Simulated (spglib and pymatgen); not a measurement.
Simulated powder pattern, Cu Kα1, λ = 1.54056 Å (kinematic, ideal powder, no thermal factors, no anomalous dispersion; the 14 strongest lines at most, above 1 %, up to 2θ = 90°):

```json
[
 {"2θ (°)": "17.68", "I/Imax (%)": "6.7"},
 {"2θ (°)": "24.34", "I/Imax (%)": "23"},
 {"2θ (°)": "25.84", "I/Imax (%)": "26"},
 {"2θ (°)": "27.61", "I/Imax (%)": "100"},
 {"2θ (°)": "35.79", "I/Imax (%)": "17"},
 {"2θ (°)": "42.83", "I/Imax (%)": "20"},
 {"2θ (°)": "46.67", "I/Imax (%)": "24"},
 {"2θ (°)": "50.70", "I/Imax (%)": "24"},
 {"2θ (°)": "51.72", "I/Imax (%)": "18"},
 {"2θ (°)": "65.19", "I/Imax (%)": "8.3"},
 {"2θ (°)": "69.34", "I/Imax (%)": "14"},
 {"2θ (°)": "70.52", "I/Imax (%)": "8.7"},
 {"2θ (°)": "73.36", "I/Imax (%)": "5.8"},
 {"2θ (°)": "81.21", "I/Imax (%)": "9.0"}
]
```

**Question.** Pick the candidate that matches the pattern.
A. CaMg, Pmma (No. 51), a = 5.7296 Å, b = 3.5780 Å, c = 5.9944 Å, α = β = γ = 90.00°
B. Sr3Ca, P6₃/mmc (No. 194), a = b = 8.4381 Å, c = 6.8908 Å, α = β = 90.00°, γ = 120.00°
C. BaSr3, Fm-3m (No. 225), a = b = c = 9.7501 Å, α = β = γ = 90.00°
D. Sr2Mg, Cmcm (No. 63), a = 14.7996 Å, b = 5.9321 Å, c = 5.9261 Å, α = β = γ = 90.00°

**Answer.** B, Sr3Ca, P6₃/mmc (No. 194), a = b = 8.4381 Å, c = 6.8908 Å, α = β = 90.00°, γ = 120.00°

Other candidates: CaMg, DFT-relaxed, Materials Project mp-1094852; BaSr3, DFT-relaxed, Materials Project mp-1183324; Sr2Mg, DFT-relaxed, Materials Project mp-1094281.

Coordinates from mp-1187116 of the Materials Project (computed, not measured). Analysis: spglib and pymatgen, 0.01 Å.
